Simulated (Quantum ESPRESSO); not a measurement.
# Mn3HgN: parallel and opposed starts

A self-consistent run ends on one state, which hangs on the start. Several orders of Mn3HgN are started in Quantum ESPRESSO and their energies compared.

Program: Quantum ESPRESSO 7.5. Level of theory: PBE; plane waves with GBRV 1.5 PBE potentials, no spin-orbit coupling. Results are calculated unless marked as measured.

Report form: the programs' logs are mostly left out.

## Step 1: The structure

It takes space group Pm-3m (No. 221, cubic). The conventional cell has a = 4.045 Å, b = 4.045 Å, c = 4.045 Å, α = 90.00°, β = 90.00°, γ = 90.00°. Nearest to Mn lie 2 N at 2.02 Å. Hg has 12 Mn at 2.86 Å nearest. Nearest to N lie 6 Mn at 2.02 Å. Farther neighbours and most contacts between anions are not listed.

Coordinates:

```
Mn Hg N
1.0
     4.04462    0.00000    0.00000
     0.00000    4.04462    0.00000
     0.00000    0.00000    4.04462
Mn Hg N
3 1 1
Direct
  0.50000 0.00000 0.00000
  0.00000 0.50000 0.00000
  0.00000 0.00000 0.50000
  0.50000 0.50000 0.50000
  0.00000 0.00000 0.00000
```

The cell comes from Materials Project 2023-11-01, a database of computed structures, and need not be the stable phase.

## Step 2: Start 1: ferro +++

The signs are those of the starting moments on the seeded atoms, the atoms that are given a moment.

ASE passes magmoms on as starting_magnetization. pw.x reads values of 1 or more as Bohr magnetons; where all are smaller, it reads them as fractions of the valence charge.

pw.py

```python
from ase import Atoms
from ase.calculators.espresso import Espresso, EspressoProfile

atoms = Atoms(['Mn', 'Mn', 'Mn', 'Hg', 'N'],
    cell=[[4.044621, 0.0, 0.0],
         [0.0, 4.044621, 0.0],
         [0.0, 0.0, 4.044621]],
    scaled_positions=[[0.5, 0.0, 0.0],
         [0.0, 0.5, 0.0],
         [0.0, 0.0, 0.5],
         [0.5, 0.5, 0.5],
         [0.0, 0.0, 0.0]],
    pbc=True,
    magmoms=[3.5, 3.5, 3.5, 0.0, 0.0])
input_data = {
    'control': {'calculation': 'scf', 'prefix': 'pwscf', 'outdir': './tmp', 'disk_io': 'nowf', 'tprnfor': True, 'tstress': True},
    'system': {'ecutwfc': 40.0, 'ecutrho': 280.0, 'nbnd': 46, 'occupations': 'smearing', 'smearing': 'fd', 'degauss': 0.00999582, 'nspin': 2},
    'electrons': {'conv_thr': 1e-08, 'electron_maxstep': 150, 'mixing_beta': 0.3},
}
atoms.calc = Espresso(
    profile=EspressoProfile(command='mpirun -n 2 pw.x -nk 2', pseudo_dir='pseudo'),
    pseudopotentials={'Hg': 'hg_pbe_v1.uspp.F.UPF', 'N': 'n_pbe_v1.2.uspp.F.UPF', 'Mn': 'mn_pbe_v1.5.uspp.F.UPF'},
    input_data=input_data,
    kpts=(8, 8, 8),
    koffset=(0, 0, 0))
energy = atoms.get_potential_energy(force_consistent=True)
print(f'free energy: {energy:.6f} eV')
print('site moments (muB):', atoms.get_magnetic_moments().round(3))
```

espresso.pwi

```
&CONTROL
   calculation      = 'scf'
   tstress          = .true.
   tprnfor          = .true.
   outdir           = './tmp'
   prefix           = 'pwscf'
   disk_io          = 'nowf'
   pseudo_dir       = 'pseudo'
/
&SYSTEM
   nbnd             = 46
   ecutwfc          = 40.0
   ecutrho          = 280.0
   occupations      = 'smearing'
   degauss          = 0.00999582
   smearing         = 'fd'
   nspin            = 2
   starting_magnetization(1) = 3.5
   starting_magnetization(2) = 0.0
   starting_magnetization(3) = 0.0
   ntyp             = 3
   nat              = 5
   ibrav            = 0
/
&ELECTRONS
   electron_maxstep = 150
   conv_thr         = 1e-08
   mixing_beta      = 0.3
/
&IONS
/
&CELL
/
&FCP
/
&RISM
/
ATOMIC_SPECIES
Mn  54.938044 mn_pbe_v1.5.uspp.F.UPF
Hg  200.592 hg_pbe_v1.uspp.F.UPF
N  14.007 n_pbe_v1.2.uspp.F.UPF

K_POINTS automatic
8 8 8  0 0 0

CELL_PARAMETERS angstrom
4.04462100000000 0.00000000000000 0.00000000000000
0.00000000000000 4.04462100000000 0.00000000000000
0.00000000000000 0.00000000000000 4.04462100000000

ATOMIC_POSITIONS angstrom
Mn  2.0223105000 0.0000000000 0.0000000000  
Mn  0.0000000000 2.0223105000 0.0000000000  
Mn  0.0000000000 0.0000000000 2.0223105000  
Hg  2.0223105000 2.0223105000 2.0223105000  
N  0.0000000000 0.0000000000 0.0000000000
```

The run is started by

```
$ OMP_NUM_THREADS=1 python3 pw.py > pw.log
```

Wall time 51 s (2 MPI ranks of Arm Neoverse V2, shared host); peak memory 0.44 GiB; 1.7 min of CPU time.

Spin moment in the atom's sphere by atom:

```tsv
atom	spin moment in the atom's sphere (μB)
Mn1	2.84
Mn2	2.84
Mn3	2.84
Hg4	-0.04
N5	-0.06
```

Read from the output:

```
smearing term TS       : 0.2207 eV
pressure               : -1.767 GPa
magnetization          : 9.574 μB
absolute magnetization : 10.14 μB
final state            : ferromagnetic
```

## Step 3: Run 2, typed as ferri ++−

Edit pw.py of step 2 so:

```diff
@@ -13,6 +13,6 @@
     pbc=True,
-    magmoms=[3.5, 3.5, 3.5, 0.0, 0.0])
+    magmoms=[3.5, 3.5, -3.5, 0.0, 0.0])
 input_data = {
     'control': {'calculation': 'scf', 'prefix': 'pwscf', 'outdir': './tmp', 'disk_io': 'nowf', 'tprnfor': True, 'tstress': True},
-    'system': {'ecutwfc': 40.0, 'ecutrho': 280.0, 'nbnd': 46, 'occupations': 'smearing', 'smearing': 'fd', 'degauss': 0.00999582, 'nspin': 2},
+    'system': {'ecutwfc': 40.0, 'ecutrho': 280.0, 'nbnd': 43, 'occupations': 'smearing', 'smearing': 'fd', 'degauss': 0.00999582, 'nspin': 2},
     'electrons': {'conv_thr': 1e-08, 'electron_maxstep': 150, 'mixing_beta': 0.3},
```

Edit espresso.pwi of step 2 so:

```diff
@@ -10,3 +10,3 @@
 &SYSTEM
-   nbnd             = 46
+   nbnd             = 43
    ecutwfc          = 40.0
@@ -18,5 +18,6 @@
    starting_magnetization(1) = 3.5
-   starting_magnetization(2) = 0.0
+   starting_magnetization(2) = -3.5
    starting_magnetization(3) = 0.0
-   ntyp             = 3
+   starting_magnetization(4) = 0.0
+   ntyp             = 4
    nat              = 5
@@ -39,2 +40,3 @@
 Mn  54.938044 mn_pbe_v1.5.uspp.F.UPF
+Mn1 54.938044 mn_pbe_v1.5.uspp.F.UPF
 Hg  200.592 hg_pbe_v1.uspp.F.UPF
@@ -53,3 +55,3 @@
 Mn  0.0000000000 2.0223105000 0.0000000000  
-Mn  0.0000000000 0.0000000000 2.0223105000  
+Mn1 0.0000000000 0.0000000000 2.0223105000  
 Hg  2.0223105000 2.0223105000 2.0223105000
```

The run is started by

```
$ OMP_NUM_THREADS=1 python3 pw.py > pw.log
```

Wall time 1.8 min (2 MPI ranks); peak memory 0.54 GiB.

Spin moment in the atom's sphere by atom:

```tsv
atom	spin moment in the atom's sphere (μB)
Mn1	2.84
Mn2	2.84
Mn3	-2.87
Hg4	-0.01
N5	-0.02
```

This step gave:

* smearing term TS: 0.2654 eV
* pressure: -0.6748 GPa
* magnetization: 3.155 μB
* absolute magnetization: 10.26 μB
* final state: ferrimagnetic

## Step 4: Start 3: no spin polarisation

Edit pw.py of step 3 so:

```diff
@@ -12,7 +12,6 @@
          [0.0, 0.0, 0.0]],
-    pbc=True,
-    magmoms=[3.5, 3.5, -3.5, 0.0, 0.0])
+    pbc=True)
 input_data = {
     'control': {'calculation': 'scf', 'prefix': 'pwscf', 'outdir': './tmp', 'disk_io': 'nowf', 'tprnfor': True, 'tstress': True},
-    'system': {'ecutwfc': 40.0, 'ecutrho': 280.0, 'nbnd': 43, 'occupations': 'smearing', 'smearing': 'fd', 'degauss': 0.00999582, 'nspin': 2},
+    'system': {'ecutwfc': 40.0, 'ecutrho': 280.0, 'nbnd': 41, 'occupations': 'smearing', 'smearing': 'fd', 'degauss': 0.00999582},
     'electrons': {'conv_thr': 1e-08, 'electron_maxstep': 150, 'mixing_beta': 0.3},
@@ -27,2 +26 @@
 print(f'free energy: {energy:.6f} eV')
-print('site moments (muB):', atoms.get_magnetic_moments().round(3))
```

The run is started by

```
$ OMP_NUM_THREADS=1 python3 pw.py > pw.log
```

Run time: 23 s. Hardware: 2 MPI ranks; peak memory 0.33 GiB.

Read from the output:

| Quantity | Value |
| --- | --- |
| smearing term TS | 0.5941 eV |
| pressure | -22.83 GPa |
| final state | non-magnetic (no spin polarisation) |

## Step 5: The states side by side

An order is kept where moments of 0.15 μB or more survive with the typed signs; meshes match where a doubled cell samples the same k points as the first cell.

Ferrimagnetic means that a moment over 0.15 μB on a transition or rare-earth metal, induced ones included, opposes the net moment. Orders:

```tsv
start	final state	typed order kept	energy over the lowest (meV a seeded atom)	largest site moment (μB)	net moment (μB a cell of the first run)	mesh matched	CPU time (s)
ferro +++	ferromagnetic	yes	32.86	2.844	9.574	yes	100.7
ferri ++-	ferrimagnetic	yes	0	2.87	3.155	yes	209.4
no spin polarisation	non-magnetic	-	551.7	0	0	yes	44.46
```

## Step 6: Results

```yaml
lowest_state_found: ferrimagnetic (from ferri ++-)
largest_site_moment: 2.87 μB
next_state_with_moments: ferromagnetic, 32.9 meV a seeded atom higher
state_without_moments: 552 meV a seeded atom higher
```

In words: Forming the moments gains more than four times the spread of the orders, as local moments do. The smearing terms TS of the orders run from 74 to 88 meV a seeded atom, so the differences would change at a smaller width: an order with a larger TS is lowered more by the smearing. Only these 3 starts were compared; other wavevectors, canted and longer-period orders were not. Energies are free energies at an electronic temperature of 1580 K, which lowers moments and differences where the moments are itinerant. No Hubbard term acts here. In such compounds local and semilocal functionals without one often delocalise the d electrons, and can shrink or lose moments and miss the size, sign and order of the couplings.

[Logs and program files are shortened in this print: banners, set-up blocks, solver, clock and traceback lines can be left out without a mark of their own.]

[Logs are printed without paths, hosts, clocks, repeated set-up lines and the standing remarks that a program may print on its own settings, such as how far it seeks lower states.]

[Hosts, paths, dates, database ids (printed as entryN), source tags and the programs' standing remarks are cut or masked in the printed files.]

[Where a cell is said to come from a database of computed structures, the database is the Materials Project.]
